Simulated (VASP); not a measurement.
## Ca2AsF: structure and properties in VASP

Wanted: the relaxed cell of Ca2AsF and its properties. The steps: rough relaxation of the start cell, relaxing cell and atoms (revPBE), second relaxation, density, ELF and potential (revPBE), bands along the symmetry lines (revPBE), total and projected DOS (revPBE), vibrations at Γ (revPBE), core levels (revPBE) and band structure (TB-mBJ). The cell is invented: it takes the structure of a Materials Project entry for Ca2NF (space group 166 there), with some of its atoms replaced by other elements, volume scaled by an estimate. It may not be a known or stable phase.

Main program and level: VASP 6.6.1; revPBE; plane waves and PAW (As, Ca_sv, F), in the first sound run; inputs show where later runs differ.

This is a report of a sequence of runs, with most program output left out.

### 1. Starting point

Before any relaxation, the start is as follows. The structure is trigonal, space group R-3m (No. 166). The conventional cell has a = 3.746 Å, b = 3.746 Å, c = 18.463 Å, α = 90.00°, β = 90.00°, γ = 120.00°. Nearest to As lie 6 Ca at 2.54 Å. Nearest to Ca lie 3 As at 2.54 Å and 3 F at 2.78 Å. F has 6 Ca at 2.78 Å nearest. It derives from Ca2NF. it takes the structure of a Materials Project entry for Ca2NF (space group 166 there), with some of its atoms replaced by other elements, volume scaled by an estimate. Farther neighbours and most contacts between anions are not listed.

Structure file:

```cif
data_structure
_symmetry_space_group_name_H-M 'R-3m:H'
_symmetry_Int_Tables_number 166
_cell_length_a 3.7461
_cell_length_b 3.7461
_cell_length_c 18.4633
_cell_angle_alpha 90.000
_cell_angle_beta 90.000
_cell_angle_gamma 120.000
_cell_volume 224.39
loop_
_atom_site_label
_atom_site_type_symbol
_atom_site_symmetry_multiplicity
_atom_site_Wyckoff_symbol
_atom_site_fract_x
_atom_site_fract_y
_atom_site_fract_z
_atom_site_occupancy
As1 As 3 a 0.00000 0.00000 0.00000 1
Ca1 Ca 6 c 0.00000 0.00000 0.26140 1
F1 F 3 b 0.33333 0.66667 0.16667 1
```

### 2. Rough relaxation of the start cell

The start is only an estimate, so a cheap relaxation brings it near a minimum before any careful run. revPBE by itself binds more weakly than PBE and expands cells; dispersion terms fitted to it are the larger for that.

File INCAR:

```
SYSTEM = Ca2AsF
PREC = Normal
ENCUT = 520
EDIFF = 1E-05
NELM = 60
ISMEAR = 0
SIGMA = 0.05
LREAL = .FALSE.
ALGO = Fast
GGA = RE
NBANDS = 22
LORBIT = 11
LWAVE = .FALSE.
LCHARG = .FALSE.
KPAR = 2
IBRION = 2
NSW = 40
ISIF = 3
EDIFFG = -0.04
```

File POSCAR:

```
Ca2AsF
1.0
    1.8730660000      1.0814150000      6.1544470000
   -1.8730660000      1.0814150000      6.1544470000
    0.0000000000     -2.1628300000      6.1544470000
As Ca F
1 2 1
Direct
    0.0000000000      0.0000000000      0.0000000000
    0.2614020000      0.2614020000      0.2614020000
    0.7385980000      0.7385980000      0.7385980000
    0.5000000000      0.5000000000      0.5000000000
```

File KPOINTS:

```
Automatic mesh
0
Gamma
5 5 5
0 0 0
```

The projector-augmented-wave data sets are As, Ca_sv and F (PBE family, release 64).

Started as:

```
> mpirun -np 2 vasp_std
```

Elapsed: 2.6 min, on 2 MPI ranks of Intel Xeon 6975P-C (Granite Rapids), shared host; peak memory 0.47 GiB.

The gap is read on the k-mesh alone, so it is an upper bound where the band edges lie off the mesh. This relaxation is a rough one on cheap settings, only to bring the start near its minimum. The PAW data sets were made with PBE, which is usual practice but a small mismatch for other functionals. After so large a change of volume the plane waves of the start cell no longer fit, so the final stress carries a basis-set error. The run keeps the 12 symmetry operations of its start, so it cannot find a distortion of lower symmetry.

Relaxation path:

```csv
step,energy less that of the first step (eV),largest force (eV/Å),pressure (GPa),volume (Å³)
1,0.0000,4.2429,26.42,74.80
2,-1.5522,0.9374,-6.84,113.35
3,-2.0150,0.1036,-0.44,97.53
4,-2.0146,0.1527,-0.08,97.04
5,-2.0362,0.1901,-0.04,96.55
6,-2.0602,0.2859,0.16,95.22
7,-2.0604,0.2943,0.18,95.05
8,-2.0684,0.0948,-0.42,95.39
9,-2.0688,0.0410,-0.59,95.48
10,-2.0728,0.0058,-0.01,93.85
```

```
conventional cell, symmetrised  before   after   change
                         a (Å)   3.746   4.183  +11.7 %
                         b (Å)   3.746   4.183  +11.7 %
                         c (Å)  18.463  18.582   +0.6 %
              volume (Å³/atom)   18.70   23.46  +25.5 %
```

The atoms that moved most (Å, as changes of fractional coordinates times the final cell):

| atom | dx | dy | dz | length |
| --- | --- | --- | --- | --- |
| Ca2 | 0.000 | 0.000 | -0.197 | 0.197 |
| Ca3 | 0.000 | 0.000 | 0.197 | 0.197 |

The relaxed structure:

```cif
data_structure
_symmetry_space_group_name_H-M 'P 1'
_symmetry_Int_Tables_number 1
_cell_length_a 6.6482
_cell_length_b 6.6482
_cell_length_c 6.6482
_cell_angle_alpha 36.671
_cell_angle_beta 36.671
_cell_angle_gamma 36.671
_cell_volume 93.85
loop_
_atom_site_label
_atom_site_type_symbol
_atom_site_fract_x
_atom_site_fract_y
_atom_site_fract_z
_atom_site_occupancy
As1 As 0.00000 0.00000 0.00000 1
Ca2 Ca 0.25079 0.25079 0.25079 1
Ca3 Ca 0.74921 0.74921 0.74921 1
F4 F 0.50000 0.50000 0.50000 1
```

This step gave:

- electrons: 32
- bands: 22
- irreducible k-points: 19
- symmetry operations: 12
- free energy (TOTEN): -17.22 eV
- Fermi energy: 3.065 eV
- pressure: -0.008735 GPa
- metallic: no
- valence top at k: 0, 0, 0
- conduction bottom at k: 0, 0, 0
- least direct gap at k: 0, 0, 0
- SCF cycles over all ionic steps: 109
- gap on the k-mesh: 0.8662 eV
- least direct gap on the k-mesh: 0.8662 eV

It ends with a largest force of 0.006 eV/Å and a pressure of -0.01 GPa.

### 3. Relaxing cell and atoms (revPBE)

Properties are meant for the cell that this level of theory prefers, so cell and atoms are relaxed first (ISIF = 3) until forces and stress are small; EDIFFG sets the threshold.

File INCAR:

```
SYSTEM = Ca2AsF
PREC = Accurate
ENCUT = 520
EDIFF = 1E-06
NELM = 100
ISMEAR = 0
SIGMA = 0.05
LREAL = .FALSE.
ALGO = Normal
GGA = RE
NBANDS = 22
LORBIT = 11
LWAVE = .FALSE.
LCHARG = .FALSE.
KPAR = 2
IBRION = 2
NSW = 60
ISIF = 3
EDIFFG = -0.01
```

File POSCAR:

```
Ca2AsF
1.0
    2.0913968533      1.2074683195      6.1940823859
   -2.0913968533      1.2074683195      6.1940823859
    0.0000000000     -2.4149366390      6.1940823859
As Ca F
1 2 1
Direct
    0.0000000000      0.0000000000      0.0000000000
    0.2507888356      0.2507888356      0.2507888356
    0.7492111644      0.7492111644      0.7492111644
    0.5000000000      0.5000000000      0.5000000000
```

File KPOINTS:

```
Automatic mesh
0
Gamma
6 6 6
0 0 0
```

Started as:

```
> mpirun -np 2 vasp_std
```

It took 3.4 min on 2 MPI ranks; peak memory 0.8 GiB; 6.4 min of CPU time.

Step by step:

| step | energy less that of the first step (eV) | largest force (eV/Å) | pressure (GPa) | volume (Å³) |
| --- | --- | --- | --- | --- |
| 1 | 0.0000 | 0.0132 | 0.64 | 93.85 |
| 2 | -0.0035 | 0.0483 | 0.00 | 95.13 |
| 3 | -0.0035 | 0.0563 | -0.09 | 95.31 |
| 4 | -0.0042 | 0.0254 | -0.06 | 95.31 |
| 5 | -0.0044 | 0.0096 | -0.02 | 95.31 |

```
conventional cell, symmetrised  before   after  change
                         a (Å)   4.183   4.223  +1.0 %
                         b (Å)   4.183   4.223  +1.0 %
                         c (Å)  18.582  18.517  -0.4 %
              volume (Å³/atom)   23.46   23.83  +1.6 %
```

The relaxed structure:

```cif
data_structure
_symmetry_space_group_name_H-M 'P 1'
_symmetry_Int_Tables_number 1
_cell_length_a 6.6362
_cell_length_b 6.6362
_cell_length_c 6.6362
_cell_angle_alpha 37.103
_cell_angle_beta 37.103
_cell_angle_gamma 37.103
_cell_volume 95.31
loop_
_atom_site_label
_atom_site_type_symbol
_atom_site_fract_x
_atom_site_fract_y
_atom_site_fract_z
_atom_site_occupancy
As1 As 0.00000 0.00000 0.00000 1
Ca2 Ca 0.25106 0.25106 0.25106 1
Ca3 Ca 0.74894 0.74894 0.74894 1
F4 F 0.50000 0.50000 0.50000 1
```

This step gave:

```
irreducible k-points            : 32
free energy (TOTEN)             : -17.28 eV
Fermi energy                    : 2.972 eV
pressure                        : -0.01898 GPa
SCF cycles over all ionic steps : 41
gap on the k-mesh               : 0.9246 eV
least direct gap on the k-mesh  : 0.9246 eV
```

It ends with a largest force of 0.010 eV/Å and a pressure of -0.02 GPa.

### 4. Second relaxation

The basis stayed that of the start cell while the cell moved. A rerun from the cell reached resets it; the error of the finite cutoff stays.

INCAR is that of step 3.

File POSCAR:

```
Ca2AsF
1.0
    2.1113442340      1.2189849389      6.1721939829
   -2.1113442340      1.2189849389      6.1721939829
    0.0000000000     -2.4379698778      6.1721939829
As Ca F
1 2 1
Direct
    0.0000000000      0.0000000000      0.0000000000
    0.2510598240      0.2510598240      0.2510598240
    0.7489401760      0.7489401760      0.7489401760
    0.5000000000      0.5000000000      0.5000000000
```

KPOINTS is that of step 3.

Started as:

```
> mpirun -np 2 vasp_std
```

The job ended after 69 s (2 MPI ranks; peak memory 0.76 GiB; 2.2 min of CPU time).

Little changed from the start: no atom moved by 0.005 Å and no cell edge by 0.1 %.

Numbers from this step:

* Fermi energy: 2.974 eV
* pressure: -0.007923 GPa
* SCF cycles over all ionic steps: 15
* gap on the k-mesh: 0.9247 eV
* least direct gap on the k-mesh: 0.9247 eV

It ends with a largest force of 0.009 eV/Å and a pressure of -0.01 GPa. The volume moved by under 0.01 %: the run met its threshold at the first step.

### 5. Density, ELF and potential (revPBE)

The relaxed cell gets a fresh self-consistent run, on a basis set for its own volume, to fix the density and to check the remaining stress.

INCAR, as its differences from that of step 4:

```diff
@@ -13,7 +13,5 @@
 LWAVE = .FALSE.
-LCHARG = .FALSE.
-KPAR = 2
-IBRION = 2
-NSW = 60
-ISIF = 3
-EDIFFG = -0.01
+LCHARG = .TRUE.
+ISIF = 2
+LELF = .TRUE.
+LVHAR = .TRUE.
```

POSCAR is that of step 4.

KPOINTS is that of step 4.

Started as:

```
> mpirun -np 2 vasp_std
```

Elapsed: 74 s, on 2 MPI ranks; peak memory 0.53 GiB; 2.4 min of CPU time.

Numbers from this step:

```yaml
scf_cycles: 15
```

Valence electrons inside each PAW sphere by angular momentum. Sphere charges, by row:

```
atom  s (e)  p (e)  d (e)  tot (e)
 As1  1.194  1.685  0.003    2.882
 Ca2  2.041  5.845  0.247    8.133
 Ca3  2.041  5.845  0.247    8.133
  F4  1.736  4.314      0    6.051
```

Valence density in the ac plane of the conventional cell at fractional y = 0.000, with atoms of As and Ca and F within 0.2 Å of it. It is the smooth field of the valence electrons, not physical close to the nuclei.

Ten steps, logarithmic in the rise over the least value, from '_' (0.02 × 1e0 e/Å³) to '@' (7.83 × 1e0 e/Å³), each cell a mean:
```
--====--::........::--====--
----::::..............::::--
____________....____________
____________......__________
----..________..______..::--
%%%%**--..__________::==##%%
%%##++--............::==**%%
::::....::::::--::::::....::
______..::::::--::::....____
________....::::....________
--::..______....______..::--
@@%%++::..__________..==##@@
@@##++::____________..--**%%
......______......______....
________....::::::....______
____....::::----::::....____
==--::..::::::::::::..::::--
@@%%**--............::++##%%
%%##++--..__________..==**%%
::..________......______....
____________....____________
....________......______....
------::............::::----
..--==--::........::--====::
```
Columns run along a (4.2 Å), rows up along c (18.5 Å), edges of the conventional cell, whose origin can differ from the input's. Atoms in or near the plane, at fractional coordinates: As at (0.00, 0.00), Ca at (0.00, 0.25), Ca at (0.00, 0.75), F at (0.00, 0.50).

ELF in the ac plane of the conventional cell at fractional y = 0.000, with atoms of As and Ca and F within 0.2 Å of it. It is the smooth field of the valence electrons, not physical close to the nuclei.

Values, 24 rows by 14 columns, each cell a mean:
```
0.63 0.73 0.82 0.82 0.70 0.42 0.15 0.10 0.26 0.57 0.78 0.83 0.79 0.68
0.80 0.79 0.73 0.54 0.26 0.08 0.05 0.05 0.05 0.14 0.39 0.65 0.77 0.79
0.53 0.46 0.30 0.12 0.04 0.02 0.03 0.04 0.03 0.03 0.06 0.19 0.38 0.51
0.07 0.06 0.04 0.03 0.06 0.12 0.17 0.18 0.15 0.09 0.05 0.03 0.05 0.07
0.37 0.32 0.18 0.05 0.04 0.10 0.16 0.17 0.14 0.07 0.03 0.09 0.25 0.35
0.59 0.69 0.68 0.35 0.05 0.05 0.11 0.12 0.09 0.04 0.14 0.54 0.72 0.64
0.65 0.67 0.54 0.24 0.15 0.38 0.57 0.61 0.50 0.26 0.14 0.38 0.63 0.66
0.18 0.14 0.14 0.30 0.57 0.74 0.79 0.80 0.78 0.68 0.45 0.20 0.13 0.16
0.06 0.10 0.23 0.42 0.57 0.63 0.65 0.65 0.64 0.61 0.51 0.33 0.16 0.08
0.04 0.05 0.08 0.12 0.14 0.14 0.15 0.15 0.14 0.14 0.14 0.10 0.06 0.04
0.42 0.35 0.23 0.10 0.03 0.03 0.04 0.04 0.03 0.03 0.05 0.15 0.29 0.40
0.70 0.78 0.73 0.48 0.19 0.04 0.01 0.01 0.02 0.09 0.31 0.61 0.78 0.75
0.73 0.76 0.66 0.40 0.14 0.03 0.01 0.01 0.02 0.07 0.25 0.53 0.73 0.75
0.27 0.22 0.13 0.06 0.03 0.03 0.05 0.05 0.04 0.03 0.04 0.09 0.17 0.25
0.05 0.06 0.12 0.19 0.22 0.23 0.22 0.22 0.23 0.23 0.21 0.15 0.09 0.05
0.06 0.10 0.23 0.45 0.62 0.70 0.73 0.73 0.72 0.68 0.56 0.35 0.15 0.07
0.32 0.25 0.17 0.23 0.49 0.70 0.78 0.79 0.76 0.62 0.36 0.17 0.20 0.29
0.62 0.69 0.63 0.30 0.11 0.27 0.47 0.50 0.39 0.17 0.14 0.48 0.69 0.65
0.63 0.69 0.62 0.28 0.04 0.04 0.07 0.08 0.06 0.03 0.11 0.47 0.68 0.66
0.22 0.18 0.09 0.03 0.06 0.14 0.20 0.22 0.18 0.10 0.04 0.04 0.13 0.21
0.14 0.10 0.06 0.04 0.05 0.09 0.12 0.13 0.10 0.07 0.04 0.04 0.08 0.12
0.63 0.57 0.40 0.18 0.05 0.03 0.04 0.05 0.03 0.03 0.09 0.28 0.49 0.61
0.80 0.80 0.78 0.64 0.36 0.13 0.05 0.05 0.07 0.22 0.50 0.72 0.80 0.80
0.54 0.69 0.81 0.83 0.75 0.49 0.19 0.13 0.31 0.63 0.80 0.84 0.77 0.61
```
Columns run along a (4.2 Å), rows up along c (18.5 Å), edges of the conventional cell, whose origin can differ from the input's. Atoms in or near the plane, at fractional coordinates: As at (0.00, 0.00), Ca at (0.00, 0.25), Ca at (0.00, 0.75), F at (0.00, 0.50).

Electrostatic potential energy in the ac plane of the conventional cell at fractional y = 0.000, with atoms of As and Ca and F within 0.2 Å of it. With pseudopotentials it is smooth inside the atoms' cores, unlike the true potential.

Values in eV, 24 rows by 14 columns, each cell a mean:
```
-28 -31 -20  -4   1   2   2   1   2   2  -1 -11 -27 -31
 -2  -1   1   1   0  -1  -2  -3  -2   0   1   1   0  -1
  3   2   2   1   0  -1  -2  -2  -2  -1   1   2   2   3
  0   0   1   1   1   1   1   1   1   1   1   1   0   0
-10  -8  -5  -2   0   2   2   2   2   1  -1  -3  -6  -9
-32 -27 -18  -9  -3   1   2   2   2  -1  -5 -13 -23 -30
-28 -24 -16  -7  -1   1   2   3   2   0  -3 -11 -20 -27
 -4  -3  -1   1   2   2   1   1   1   2   1   0  -2  -4
  3   3   3   3   2   1   0   0   0   2   3   3   3   3
  3   3   3   2   0  -1  -2  -3  -2   0   1   2   3   3
  2   3   3   2   0  -1  -3  -3  -2  -1   1   2   3   3
-30 -24  -4   2   2   1   0  -1   0   1   2   1 -13 -28
-23 -15  -1   2   1   0  -1  -1   0   1   2   2  -7 -20
  3   3   3   2   0  -2  -3  -3  -2  -1   1   2   3   3
  3   3   3   2   1   0  -2  -2  -1   0   1   2   3   3
  2   3   3   3   2   1   0   0   1   2   3   3   3   2
 -9  -7  -3   0   1   2   1   1   2   2   1  -2  -5  -8
-32 -28 -18  -9  -2   1   2   3   2   0  -4 -13 -23 -31
-28 -24 -16  -8  -2   1   2   2   2   0  -4 -11 -20 -26
 -6  -5  -3  -1   1   2   2   2   2   1   0  -2  -4  -5
  1   1   1   1   1   1   1   1   1   1   1   1   1   1
  3   3   2   1   0  -2  -3  -3  -2  -1   1   2   2   3
 -8  -5  -1   1   1   0  -2  -2  -1   0   1   0  -3  -7
-23 -33 -26  -6   1   2   2   2   2   2  -1 -15 -32 -30
```
Columns run along a (4.2 Å; values clipped at the 3rd and 97th percentile), rows up along c (18.5 Å), edges of the conventional cell, whose origin can differ from the input's. Atoms in or near the plane, at fractional coordinates: As at (0.00, 0.00), Ca at (0.00, 0.25), Ca at (0.00, 0.75), F at (0.00, 0.50).

In this run the pressure is -0.01 GPa, small enough to go on.

### 6. Bands along the symmetry lines (revPBE)

The mesh alone shows little of the dispersion and can miss band extrema, so KPOINTS_OPT adds a path through the symmetry points after the self-consistent cycle.

File INCAR:

```
SYSTEM = Ca2AsF
PREC = Accurate
ENCUT = 520
EDIFF = 1E-06
NELM = 100
ISMEAR = 0
SIGMA = 0.05
LREAL = .FALSE.
ALGO = Normal
GGA = RE
NBANDS = 30
LORBIT = 11
LWAVE = .FALSE.
LCHARG = .FALSE.
KPAR = 2
```

POSCAR is that of step 5.

KPOINTS is that of step 5.

File KPOINTS_OPT:

```
Line mode
16
Line-mode
Reciprocal
  0.00000000   0.00000000   0.00000000 GAMMA
  0.50000000   0.00000000   0.00000000 L

  0.50000000   0.00000000   0.00000000 L
  0.50000000   0.19266984  -0.19266984 B1

  0.80733016   0.50000000   0.19266984 B
  0.50000000   0.50000000   0.50000000 Z

  0.50000000   0.50000000   0.50000000 Z
  0.00000000   0.00000000   0.00000000 GAMMA

  0.00000000   0.00000000   0.00000000 GAMMA
  0.34633492   0.00000000  -0.34633492 X

  0.65366508   0.34633492   0.00000000 Q
  0.50000000   0.50000000   0.00000000 F

  0.50000000   0.50000000   0.00000000 F
  0.65366508   0.65366508   0.19266984 P1

  0.65366508   0.65366508   0.19266984 P1
  0.50000000   0.50000000   0.50000000 Z

  0.50000000   0.00000000   0.00000000 L
  0.80733016   0.34633492   0.34633492 P
```

Started as:

```
> mpirun -np 2 vasp_std
```

Run time: 4.3 min. Hardware: 2 MPI ranks; peak memory 0.83 GiB; 8.5 min of CPU time.

Spin-orbit coupling is off here; it would split degenerate levels, and it lifts a valence top of As p states by about 0.1 eV.

This step gave:

```yaml
scf_cycles: 14
bands: 30
fermi_energy: 2.938 eV
pressure: -0.005732 GPa
least_gap_on_mesh_and_path: 0.9246 eV
least_direct_gap_on_mesh_and_path: 0.9246 eV
```

The electronic bands at the labelled points (eV, zero at the valence-band top; v1 is the highest filled band, c1 the lowest empty one):

| point | v4 | v3 | v2 | v1 | c1 | c2 | c3 | c4 |
| --- | --- | --- | --- | --- | --- | --- | --- | --- |
| Γ | -4.89 | -1.43 | 0.00 | 0.00 | 0.92 | 2.98 | 2.98 | 3.59 |
| 0.47 of the way | -4.86 | -1.33 | -1.21 | -0.19 | 1.65 | 2.63 | 3.60 | 3.81 |
| L | -4.77 | -2.17 | -1.04 | -0.37 | 2.16 | 2.90 | 3.01 | 4.45 |
| 0.53 of the way | -4.76 | -1.92 | -1.01 | -0.97 | 2.49 | 3.13 | 3.23 | 3.83 |
| B1 | -4.77 | -1.64 | -1.39 | -0.90 | 2.43 | 3.06 | 3.43 | 4.13 |
| jump to B | -4.77 | -1.64 | -1.39 | -0.90 | 2.43 | 3.06 | 3.43 | 4.13 |
| 0.53 of the way | -4.78 | -1.57 | -1.11 | -0.34 | 2.36 | 2.52 | 2.82 | 4.08 |
| Z | -4.74 | -2.23 | -0.06 | -0.06 | 2.30 | 2.86 | 3.53 | 3.53 |
| 0.53 of the way | -4.88 | -1.83 | -0.03 | -0.03 | 1.50 | 3.15 | 3.15 | 3.30 |
| Γ | -4.89 | -1.43 | 0.00 | 0.00 | 0.92 | 2.98 | 2.98 | 3.59 |
| 0.53 of the way | -4.81 | -1.60 | -1.17 | -0.53 | 1.97 | 2.94 | 3.43 | 3.78 |
| X | -4.77 | -1.58 | -1.47 | -0.90 | 2.44 | 3.20 | 3.40 | 4.05 |
| jump to Q | -4.77 | -1.58 | -1.47 | -0.90 | 2.44 | 3.20 | 3.40 | 4.05 |
| 0.47 of the way | -4.79 | -1.90 | -0.89 | -0.85 | 2.00 | 2.88 | 3.51 | 4.24 |
| F | -4.80 | -2.03 | -0.90 | -0.36 | 1.57 | 2.76 | 3.60 | 4.32 |
| 0.53 of the way | -4.80 | -2.03 | -0.92 | -0.36 | 1.61 | 2.77 | 3.52 | 4.32 |
| P1 | -4.80 | -2.03 | -0.95 | -0.36 | 1.69 | 2.81 | 3.34 | 4.34 |
| 0.47 of the way | -4.78 | -1.59 | -1.16 | -0.20 | 2.06 | 2.62 | 3.05 | 3.83 |
| Z | -4.74 | -2.23 | -0.06 | -0.06 | 2.30 | 2.86 | 3.53 | 3.53 |
| jump to L | -4.77 | -2.17 | -1.04 | -0.37 | 2.16 | 2.90 | 3.01 | 4.45 |
| 0.47 of the way | -4.78 | -2.13 | -1.02 | -0.36 | 1.99 | 2.90 | 3.09 | 4.41 |
| P | -4.80 | -2.03 | -0.95 | -0.36 | 1.69 | 2.81 | 3.34 | 4.34 |

Of the projections kept (As, Ca, F), the largest for each band there; the rest of the weight can lie on other orbitals:

| point | v4 | v3 | v2 | v1 | c1 | c2 | c3 | c4 |
| --- | --- | --- | --- | --- | --- | --- | --- | --- |
| Γ | F 0.98 | As 0.55 | As 0.67 | As 0.67 | Ca 0.55 | Ca 0.97 | Ca 0.97 | Ca 0.94 |
| L | F 0.99 | As 0.72 | As 0.73 | As 0.71 | Ca 0.81 | Ca 0.91 | Ca 0.73 | Ca 0.94 |
| B1 | F 0.98 | As 0.68 | As 0.70 | As 0.71 | Ca 0.85 | Ca 0.89 | Ca 0.80 | Ca 0.91 |
| B | F 0.98 | As 0.68 | As 0.70 | As 0.71 | Ca 0.85 | Ca 0.89 | Ca 0.80 | Ca 0.91 |
| Z | F 0.97 | As 0.67 | As 0.68 | As 0.68 | Ca 0.79 | Ca 0.91 | Ca 0.95 | Ca 0.95 |
| Γ | F 0.98 | As 0.55 | As 0.67 | As 0.67 | Ca 0.55 | Ca 0.97 | Ca 0.97 | Ca 0.94 |

The path finds the gap of the mesh within 0.02 eV, so the mesh comes close to both band edges.

[end of part 1 of 2]

[Lines on the potential files, build, host, timing and source positions are cut from VASP's logs without a mark.]

[Logs are printed without paths, hosts, clocks, repeated set-up lines and the standing remarks that a program may print on its own settings, such as how far it seeks lower states.]

[Hosts, paths, dates, database ids (printed as entryN), source tags and the programs' standing remarks are cut or masked in the printed files.]

[A measured line is paired with the nearest computed mode of its activity, which favours agreement.]

[In band tables of VASP the shares of atoms and orbitals are scaled to a sum of 1 inside the atoms' spheres.]
